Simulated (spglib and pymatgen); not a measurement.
## Tm4CdIr structure problem

A powder of Tm4CdIr is cubic.

Simulated powder pattern, Cu Kα, λ = 1.54184 Å (kinematic, ideal powder, no thermal factors, no anomalous dispersion; the 18 strongest lines at most, above 1 %, up to 2θ = 90°):

```csv
2θ (°),I/Imax (%)
11.46,11
29.12,18
32.82,42
34.87,100
38.08,38
39.89,9.5
48.64,7.3
52.58,11
56.33,6.4
58.59,41
59.92,14
70.03,12
72.04,7.7
73.24,13
76.79,5.0
85.67,4.7
87.58,8.3
88.72,14
```

Q: Assign Miller indices and find the cell.

A: Centring F, a = b = c = 13.369 Å, α = β = γ = 90.00°. Lines: 11.46° (111), 29.12° (331), 32.82° (422), 34.87° (511)+(333), 38.08° (440), 39.89° (531), 48.64° (551)+(711), 52.58° (731)+(553), 56.33° (733), 58.59° (660)+(822), 59.92° (555)+(751), 70.03° (933)+(755), 72.04° (10 2 0)+(862), 73.24° (951)+(773), 76.79° (10 4 0)+(864), 85.67° (973)+(11 3 3), 87.58° (884)+(12 0 0), 88.72° (11 5 1)+(777). The structure behind the pattern has space group F-43m (No. 216); the lines alone need not fix it.

Coordinates from mp-1208012 of the Materials Project (computed, not measured). Analysis: spglib and pymatgen, 0.01 Å.
